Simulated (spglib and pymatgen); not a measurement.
```
Ca5Zn3
1.0
   -3.93108     3.93108     7.63237
    3.93108    -3.93108     7.63237
    3.93108     3.93108    -7.63237
Ca Zn
10 6
Direct
  0.00000   0.00000   0.00000
  0.50000   0.50000   0.00000
  0.81787   0.31787   0.84240
  0.18213   0.68213   0.15760
  0.31787   0.47547   0.50000
  0.68213   0.52453   0.50000
  0.47547   0.97547   0.15760
  0.52453   0.02453   0.84240
  0.97547   0.81787   0.50000
  0.02453   0.18213   0.50000
  0.25000   0.25000   0.00000
  0.75000   0.75000   0.00000
  0.88527   0.38527   0.27054
  0.11473   0.61473   0.72946
  0.38527   0.11473   0.50000
  0.61473   0.88527   0.50000
```

**Question.** Give the reciprocal lattice vectors (with 2π) and the volume of the Brillouin zone.

**Answer.** rows in 1/Å:
```
0.0000  0.7992  0.4116
0.7992  0.0000  0.4116
0.7992  0.7992  0.0000
```

Zone volume 0.5258 Å⁻³.

**Question.** How many irreducible k-points remain of a Γ-centred 8×8×8 mesh, with time reversal?

**Answer.** 59 of 512.

**Question.** Give a standard band path and its points in this reciprocal basis.

**Answer.** One answer among several that fit: the path of Hinuma et al. (seekpath, lattice type tI2): Γ–X, X–P, P–N, N–Γ, Γ–M, M–S, S_0–Γ, X–R, G–M.

```
point       k1      k2       k3
-----  -------  ------  -------
Γ       0.0000  0.0000   0.0000
X       0.0000  0.0000   0.5000
P       0.2500  0.2500   0.2500
N       0.0000  0.5000   0.0000
M       0.5000  0.5000  -0.5000
S       0.3163  0.6837  -0.3163
S_0    -0.3163  0.3163   0.3163
R      -0.1326  0.1326   0.5000
G       0.5000  0.5000  -0.1326
```

Structure: Materials Project mp-2786, relaxed with DFT. Worked out with spglib and pymatgen to 0.01 Å.
